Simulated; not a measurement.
Migration barriers of vacancies in oxides: PBE bands (plane waves to 420 eV, PAW, climbing-image NEB) beside r2SCAN single points (500 eV) at the PBE geometries. Forward barriers of single hops from the lowest site run, static nuclei, no finite-size correction. The rows are a random draw from the bands that converged and passed our checks of state and shape. Saddle orders were checked for a part of the study's bands only and are not shown. Vacancies start on their lattice site; split forms were not set up. Charge states are imposed. Spin-orbit coupling is left out.

| Defect | Route | Hop (Å), direction in the unit cell | End over start, densest mesh run (eV) | Cell and PBE mesh | r2SCAN k-points | PBE (eV) | r2SCAN (eV) |
|---|---|---|---|---|---|---|---|
| O vacancy in rock-salt MgO, charge +2 | a nearby O jumps into the vacancy | 2.86 along (0.48, 0.00, 0.48) | 0.00 | 64 sites, 2×2×2 shifted | same mesh | 2.12 | 2.18 |
| O vacancy in rutile SnO2, charge +2 | a nearby O jumps into the vacancy | 2.37 along (-0.35, -0.35, 0.00) | 0.00 | 216 sites, one k-point at (0.250, 0.250, 0.250) | same mesh | 0.90 | (withheld) |
| O vacancy in corundum, charge +2 | a nearby O jumps into the vacancy | 2.52 along (-0.26, -0.33, 0.16) | 0.00 | 270 sites, Γ | same mesh | 1.69 | (withheld) |
| O vacancy in monoclinic HfO2, charge +2 | a nearby O jumps into the vacancy | 2.27 along (0.14, 0.31, -0.25) | 0.00 | 96 sites, 2×2×2 shifted | same mesh | 0.80 | 0.76 |
| O vacancy in beta Ga2O3, charge +2 | a nearby O jumps into the vacancy (strongly reconstructed ends) | 2.47 along (-0.14, -0.44, 0.13) | 0.00 | 120 sites, 2×2×2 shifted | same mesh | 1.52 | 1.28 |
| O vacancy in alpha quartz, charge +2 | a nearby O jumps into the vacancy (strongly reconstructed ends) | 3.04 along (-0.66, -0.21, 0.13) | 0.00 | 243 sites, Γ | same mesh | 2.93 | 3.22 |
| Ga vacancy in beta Ga2O3, charge -3 | a nearby Ga jumps into the vacancy | 2.91 along (0.00, 0.94, 0.00) | 0.00 | 120 sites, 2×2×2 shifted | same mesh | 1.43 | 1.45 |

### Question
Some entries are withheld; supply them.

### Answer

- O vacancy in corundum, charge +2, r2SCAN (eV): 1.62
- O vacancy in rutile SnO2, charge +2, r2SCAN (eV): 0.75
